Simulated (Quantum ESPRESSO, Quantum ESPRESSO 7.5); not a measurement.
**Al2Te2, 1 layer: a series in the field along the normal**

What law, if any, do the results for Al2Te2, 1 layer follow against the field along the normal?

Program: Quantum ESPRESSO 7.5. Level of theory: plane-wave DFT, PBE, GBRV ultrasoft pseudopotentials (geometry by pw.x at PBE-D3(BJ), GBRV ultrasoft). Results are calculated unless marked as measured.

### 1. The structure

The cell holds 4 atoms: 2 Te and 2 Al. Cell: a = 4.087 Å, b = 4.087 Å, c = 21.697 Å, α = 90.0°, β = 90.0°, γ = 120.0°. It derives from Al2Te2. Vacuum lies along c.

Set-up: Cell and atoms are relaxed without a field with a D3(BJ) correction and then held. Sawtooth field with dipole correction, 17 Å of vacuum in the starting cell, Fermi-Dirac smearing of 0.002 Ry; bands along a path at each field.

Members -0.05, 0.1, -0.1, 0.2, -0.2, 0.3 and -0.3 took the same steps and show in the table alone.

### 2. Relaxing cell and ions of the reference

What the set-up leaves free in this member is relaxed.

ref.relax.in

```
&control
  prefix = 'ref.relax'
  outdir = './out'
  pseudo_dir = './pseudo'
  nstep = 80
  forc_conv_thr = 0.0004
  calculation = 'vc-relax'
  etot_conv_thr = 1e-06
/
&system
  ibrav = 0
  nat = 4
  ntyp = 2
  ecutwfc = 50
  ecutrho = 250
  vdw_corr = 'grimme-d3'
  dftd3_version = 4
  occupations = 'smearing'
  smearing = 'fd'
  degauss = 0.004
/
&electrons
  conv_thr = 1e-09
  mixing_beta = 0.4
  electron_maxstep = 120
  mixing_mode = 'plain'
/
&ions
/
&cell
  cell_dofree = '2Dxy'
  press_conv_thr = 0.3
/
ATOMIC_SPECIES
  Te  127.6000  te_pbe_v1.uspp.F.UPF
  Al  26.9815  al_pbe_v1.uspp.F.UPF
CELL_PARAMETERS angstrom
  4.08720000000000 0.00000000000000 0.00000000000000
  -2.04360000000000 3.53961903034776 0.00000000000000
  0.00000000000000 0.00000000000000 21.69683879095556
ATOMIC_POSITIONS crystal
  Te  0.333333333300 0.666666666700 0.391762140185
  Al  0.000000000000 0.000000000000 0.444231507103
  Al  0.000000000000 0.000000000000 0.555768492897
  Te  0.333333333300 0.666666666700 0.608237859815
K_POINTS automatic
  12 12 1 0 0 0
```

Started as:

```console
$ OMP_NUM_THREADS=1 mpirun -n 4 pw.x -nk 4 -in ref.relax.in > ref.relax.out
```

What it wrote:

```text
Program PWSCF v.7.5 starts
[citation notice left out]

     Parallel version (MPI & OpenMP), running on       4 processor cores
     Number of MPI processes:                 4
     Threads/MPI process:                     1

     MPI processes distributed on     1 nodes
[...]
Current dimensions of program PWSCF are:
     Max number of different atomic species (ntypx) = 10
     Max number of k-points (npk) =  40000
     Max angular momentum in pseudopotentials (lmaxx) =  4
     Message from routine setup:
     using ibrav=0 with symmetry is DISCOURAGED, use correct ibrav instead

     K-points division:     npool     =       4
     Subspace diagonalization in iterative solution of the eigenvalue problem:
     a serial algorithm will be used

     G-vector sticks info
     --------------------
     sticks:   dense  smooth     PW     G-vecs:    dense   smooth      PW
     Sum        1039     823    241               141585   101207   15855

     Using Slab Decomposition

     bravais-lattice index     =            0
     lattice parameter (alat)  =       7.7237  a.u.
     unit-cell volume          =    2118.2415 (a.u.)^3
     number of atoms/cell      =            4
     number of atomic types    =            2
     number of electrons       =        18.00
     number of Kohn-Sham states=           13
     kinetic-energy cutoff     =      50.0000  Ry
     charge density cutoff     =     250.0000  Ry
     scf convergence threshold =      1.0E-09
     mixing beta               =       0.4000
     number of iterations used =            8  plain     mixing
     energy convergence thresh.=      1.0E-06
     force convergence thresh. =      4.0E-04
     press convergence thresh. =      3.0E-01
     Exchange-correlation= SLA  PW   PBE  PBE
                           (   1   4   3   4   0   0   0)
     nstep                     =           80

     celldm(1)=   7.723689  celldm(2)=   0.000000  celldm(3)=   0.000000
     celldm(4)=   0.000000  celldm(5)=   0.000000  celldm(6)=   0.000000

     crystal axes: (cart. coord. in units of alat)
               a(1) = (   1.000000   0.000000   0.000000 )
               a(2) = (  -0.500000   0.866025   0.000000 )
               a(3) = (   0.000000   0.000000   5.308485 )

     reciprocal axes: (cart. coord. in units 2 pi/alat)
               b(1) = (  1.000000  0.577350 -0.000000 )
               b(2) = (  0.000000  1.154701  0.000000 )
               b(3) = (  0.000000 -0.000000  0.188378 )

     PseudoPot. # 1 for Te read from file:
     ./pseudo/te_pbe_v1.uspp.F.UPF
     Pseudo is Ultrasoft + core correction, Zval =  6.0
     Generated by new atomic code, or converted to UPF format
     Using radial grid of  891 points,  5 beta functions with:
                l(1) =   0
                l(2) =   0
                l(3) =   1
                l(4) =   1
                l(5) =   2
     Q(r) pseudized with  6 coefficients,  rinner =    1.800   1.800   1.800
                                                       1.800   1.800

     PseudoPot. # 2 for Al read from file:
     ./pseudo/al_pbe_v1.uspp.F.UPF
     Pseudo is Ultrasoft + core correction, Zval =  3.0
     Generated by new atomic code, or converted to UPF format
     Using radial grid of  893 points,  3 beta functions with:
                l(1) =   0
                l(2) =   1
                l(3) =   2
     Q(r) pseudized with  8 coefficients,  rinner =    0.900   0.900   0.900
                                                       0.900   0.900

     atomic species   valence    mass     pseudopotential
     Te                6.00   127.60000     Te( 1.00)
     Al                3.00    26.98150     Al( 1.00)

     12 Sym. Ops. (no inversion) found

   Cartesian axes

     site n.     atom                  positions (alat units)
         1        Te     tau(   1) = (  -0.0000000   0.5773503   2.0796633  )
         2        Al     tau(   2) = (   0.0000000   0.0000000   2.3581962  )
         3        Al     tau(   3) = (   0.0000000   0.0000000   2.9502886  )
         4        Te     tau(   4) = (  -0.0000000   0.5773503   3.2288214  )

     --------------------------------------------
     DFT-D3 Dispersion Correction (3-body terms):
     --------------------------------------------
       Reference C6 values for interpolation:

         atom   Coordination number   C6
         Al         0.000          1081.08
         Al         0.965           875.51
         Al         1.931           513.50
         Al         2.915           307.19
         Te         0.000           851.07
         Te         0.981           850.20
         Te         1.964           837.16

       Values used:

         atom   Coordination number  R0_AB[au]  C6      C8
         Te         3.202            3.676    837.16  84978.06
         Al         4.033            3.789    307.19  29441.34
         Al         4.033            3.789    307.19  29441.34
         Te         3.202            3.676    837.16  84978.06

         Molecular C6 ( Ry / a.u.^6 ) =      8617.70

     number of k points=    19  Fermi-Dirac smearing, width (Ry)=  0.0040
                       cart. coord. in units 2pi/alat
        k(    1) = (   0.0000000   0.0000000   0.0000000), wk =   0.0138889
        k(    2) = (   0.0000000   0.0962250   0.0000000), wk =   0.0833333
        k(    3) = (   0.0000000   0.1924501   0.0000000), wk =   0.0833333
        k(    4) = (   0.0000000   0.2886751   0.0000000), wk =   0.0833333
        k(    5) = (   0.0000000   0.3849002   0.0000000), wk =   0.0833333
        k(    6) = (   0.0000000   0.4811252   0.0000000), wk =   0.0833333
        k(    7) = (   0.0000000  -0.5773503   0.0000000), wk =   0.0416667
        k(    8) = (   0.0833333   0.1443376   0.0000000), wk =   0.0833333
        k(    9) = (   0.0833333   0.2405626   0.0000000), wk =   0.1666667
        k(   10) = (   0.0833333   0.3367877   0.0000000), wk =   0.1666667
[...]
k(   19) = (   0.3333333   0.5773503   0.0000000), wk =   0.0277778

     Dense  grid:   141585 G-vectors     FFT dimensions: (  40,  40, 216)

     Smooth grid:   101207 G-vectors     FFT dimensions: (  36,  36, 192)

     Estimated max dynamical RAM per process >     179.95 MB

     Estimated total dynamical RAM >     616.09 MB

     Initial potential from superposition of free atoms

     starting charge      17.9946, renormalised to      18.0000

     negative rho (up, down):  1.483E-04 0.000E+00
     Starting wfcs are   16 randomized atomic wfcs

     total cpu time spent up to now is        3.3 secs

[...]
negative rho (up, down):  1.654E-04 0.000E+00

     total cpu time spent up to now is       33.3 secs

     total energy              =     -66.58384990 Ry
     estimated scf accuracy    <       0.00008282 Ry

[...]
iteration #  8     ecut=    50.00 Ry     beta= 0.40
[...]
negative rho (up, down):  1.527E-04 0.000E+00

[...]
End of self-consistent calculation

[...]
the Fermi energy is    -0.7473 ev

!    total energy              =     -66.58386877 Ry
     estimated scf accuracy    <          9.6E-11 Ry
     smearing contrib. (-TS)   =      -0.00000002 Ry
     internal energy E=F+TS    =     -66.58386876 Ry

     The total energy is F=E-TS. E is the sum of the following terms:
     one-electron contribution =    -221.39578517 Ry
     hartree contribution      =     114.20207334 Ry
     xc contribution           =     -37.44817857 Ry
     ewald contribution        =      78.12765377 Ry
     DFT-D3 Dispersion         =      -0.06963212 Ry

     convergence has been achieved in   8 iterations

     negative rho (up, down):  1.527E-04 0.000E+00

     Forces acting on atoms (cartesian axes, Ry/au):

     atom    1 type  1   force =     0.00000000    0.00000000   -0.02612950
     atom    2 type  2   force =     0.00000000    0.00000000   -0.00868676
     atom    3 type  2   force =    -0.00000000   -0.00000000    0.00868676
     atom    4 type  1   force =    -0.00000000    0.00000000    0.02612950

     Total force =     0.038941     Total SCF correction =     0.000017

     Computing stress (Cartesian axis) and pressure

     negative rho (up, down):  1.527E-04 0.000E+00
          total   stress  (Ry/bohr**3)                   (kbar)     P=        9.27
   0.00002989   0.00000000   0.00000000            4.40        0.00        0.00
   0.00000000   0.00002989  -0.00000000            0.00        4.40       -0.00
  -0.00000000   0.00000000   0.00012922           -0.00        0.00       19.01

     Energy error            =      2.7E-03 Ry
     Gradient error          =      2.6E-02 Ry/Bohr
     Cell gradient error     =      4.4E+00 kbar

     number of scf cycles    =   3
     number of bfgs steps    =   2

     enthalpy           old  =     -66.5811937782 Ry
     enthalpy           new  =     -66.5838687747 Ry

     CASE: enthalpy          _new < enthalpy          _old

     new trust radius        =       0.0604144149 bohr
     new conv_thr            =       0.0000000007 Ry

     new unit-cell volume =   2139.02322 a.u.^3 (   316.97054 Ang^3 )
     density =      1.61964 g/cm^3

CELL_PARAMETERS (angstrom)
   4.107200484   0.000000000   0.000000000
  -2.053600242   3.556939957   0.000000000
   0.000000000   0.000000000  21.696838791

ATOMIC_POSITIONS (crystal)
Te               0.3333333333        0.6666666667        0.3884133143
Al               0.0000000000        0.0000000000        0.4435356081
Al              -0.0000000000       -0.0000000000        0.5564643919
Te               0.3333333333        0.6666666667        0.6115866857

[...]
NEW-OLD atomic charge density approx. for the potential
     New effective cutoffs (rho, wfc):  249.51   49.99

     negative rho (up, down):  1.804E-04 0.000E+00

     total cpu time spent up to now is       43.3 secs

     per-process dynamical memory:   144.9 Mb

[...]
!    total energy              =     -66.58706966 Ry
[...]
Total force =     0.030019     Total SCF correction =     0.000048
[...]
number of bfgs steps    =   3
[...]
new trust radius        =       0.0906216223 bohr
[...]
!    total energy              =     -66.59018831 Ry
[...]
Total force =     0.017876     Total SCF correction =     0.000027
[...]
number of bfgs steps    =   4
[...]
new trust radius        =       0.0992886918 bohr
[...]
!    total energy              =     -66.59156995 Ry
[...]
Total force =     0.007433     Total SCF correction =     0.000029
[...]
number of bfgs steps    =   5
[...]
new trust radius        =       0.0172404686 bohr
[...]
!    total energy              =     -66.59174792 Ry
[...]
Total force =     0.004067     Total SCF correction =     0.000010
[...]
number of bfgs steps    =   6
[...]
new trust radius        =       0.0189645155 bohr
[...]
!    total energy              =     -66.59201230 Ry
[...]
Total force =     0.001558     Total SCF correction =     0.000013
[...]
number of bfgs steps    =   7
[...]
new trust radius        =       0.0284467732 bohr
[...]
!    total energy              =     -66.59228003 Ry
[...]
Total force =     0.007317     Total SCF correction =     0.000004
[...]
number of bfgs steps    =   8
[...]
new trust radius        =       0.0387402009 bohr
[...]
!    total energy              =     -66.59251127 Ry
[...]
Total force =     0.010805     Total SCF correction =     0.000016
[...]
number of bfgs steps    =   9
[...]
new trust radius        =       0.0328337163 bohr
[...]
!    total energy              =     -66.59268401 Ry
[...]
Total force =     0.009441     Total SCF correction =     0.000021
[...]
number of bfgs steps    =  10
[...]
new trust radius        =       0.0219603159 bohr
[...]
Self-consistent Calculation

     iteration #  1     ecut=    50.00 Ry     beta= 0.40
     Davidson diagonalization with overlap
     ethr =  1.00E-06,  avg # of iterations =  3.0

     Threshold (ethr) on eigenvalues was too large:
     Diagonalizing with lowered threshold

     Davidson diagonalization with overlap
     ethr =  6.52E-08,  avg # of iterations =  3.0

     negative rho (up, down):  1.331E-04 0.000E+00

     total cpu time spent up to now is      154.7 secs

     total energy              =     -66.59279554 Ry
     estimated scf accuracy    <       0.00001113 Ry

[...]
iteration #  7     ecut=    50.00 Ry     beta= 0.40
[...]
negative rho (up, down):  1.362E-04 0.000E+00

[...]
End of self-consistent calculation

          k = 0.0000 0.0000 0.0000 ( 12603 PWs)   bands (ev):

   -13.1118 -12.9850  -6.6013  -4.4877  -2.0744  -2.0744  -1.9540  -1.9540
    -1.7714   1.0168   1.3193   2.1631   2.1631

          k =-0.0000 0.0969 0.0000 ( 12651 PWs)   bands (ev):

   -13.0553 -12.9307  -6.5615  -4.4608  -2.6285  -2.4711  -2.1940  -2.0630
    -1.6962   1.4397   1.5975   2.0986   2.3140

          k =-0.0000 0.1937 0.0000 ( 12677 PWs)   bands (ev):

   -12.8920 -12.7738  -6.4703  -4.4834  -3.5793  -3.3393  -2.4790  -2.3277
    -1.6886   1.1572   1.7122   2.6119   2.7602

          k =-0.0000 0.2906 0.0000 ( 12659 PWs)   bands (ev):

   -12.6425 -12.5358  -6.4522  -5.0190  -4.3663  -3.6229  -2.8018  -2.6335
    -1.8113   0.6639   1.3733   2.5811   2.7767

          k =-0.0000 0.3874 0.0000 ( 12647 PWs)   bands (ev):

   -12.3510 -12.2607  -6.7194  -5.8251  -4.6240  -3.4279  -3.0746  -2.8956
    -2.1390   0.3750   0.9666   2.1345   2.7588

          k =-0.0000 0.4843 0.0000 ( 12673 PWs)   bands (ev):

   -12.0983 -12.0257  -7.1254  -6.4291  -4.4400  -3.2519  -3.1862  -3.0673
    -2.5863   0.2569   0.6595   1.8882   1.9664

[...]
k = 0.0839 0.2422 0.0000 ( 12658 PWs)   bands (ev):
[key lines of the parts left out:]
total energy              =     -66.59279721 Ry
the Fermi energy is    -0.7034 ev
```

It took 3.5 min on 4 MPI ranks of AMD EPYC 7B13 (Zen 3), shared host; peak memory 0.89 GiB; 14 min of CPU time.

Step by step:

| step | energy less that of the first step (eV) | largest force (eV/Å) | volume (Å³) |
| --- | --- | --- | --- |
| 1 | 0.0000 | 0.9414 | 313.89 |
| 2 | -0.0389 | 0.8046 | 314.84 |
| 3 | -0.0753 | 0.6718 | 315.77 |
| 4 | -0.1188 | 0.4931 | 316.97 |
| 5 | -0.1613 | 0.2511 | 318.46 |
| 6 | -0.1801 | 0.1335 | 319.55 |
| 7 | -0.1825 | 0.0738 | 319.21 |
| 8 | -0.1861 | 0.0267 | 318.10 |
| 9 | -0.1897 | 0.1298 | 316.15 |
| 10 | -0.1929 | 0.1905 | 313.50 |
| 11 | -0.1952 | 0.1655 | 311.27 |
| 12 | -0.1968 | 0.0671 | 309.78 |
| 13 | -0.1970 | 0.0093 | 309.86 |
| 14 | -0.1970 | 0.0005 | 310.05 |
| 15 | -0.1970 | 0.0005 | 310.05 |

| cell as run | before | after | change |
| --- | --- | --- | --- |
| a (Å) | 4.087 | 4.062 | -0.6 % |
| b (Å) | 4.087 | 4.062 | -0.6 % |

The atoms that moved most (Å, along periodic axes as changes of fractional coordinates times the final cell, across vacuum about the mean position):

```csv
atom,dx,dy,dz,length
Te1,0.000,0.000,-0.217,0.217
Te4,0.000,0.000,0.217,0.217
Al3,0.000,0.000,0.063,0.063
Al2,0.000,0.000,-0.063,0.063
```

The relaxed structure:

```xyz
4
Lattice="4.0621 0.0000 0.0000 -2.0311 3.5179 0.0000 0.0000 0.0000 21.6968" Properties=species:S:1:pos:R:3
Te    0.0000    2.3453    8.2828
Al    0.0000    0.0000    9.5752
Al    0.0000    0.0000   12.1216
Te    0.0000    2.3453   13.4141
```

 The last row is no step: it is a fresh SCF in the final cell with a new plane-wave basis, +0 meV from the row before.

This step gave:

- free energy: -906.0414 eV
- Fermi energy: -0.709 eV

(Continued in part 2 of 4.)

[Logs are printed without paths, hosts, clocks, repeated set-up lines and the standing remarks that a program may print on its own settings, such as how far it seeks lower states.]

[Hosts, paths, dates, database ids (printed as entryN), source tags and the programs' standing remarks are cut or masked in the printed files.]

[Maps of the electrostatic potential energy from the unnamed code leave out the sawtooth potential of an applied field or a dipole correction, so their vacuum need not be flat; planar profiles and work functions include it.]
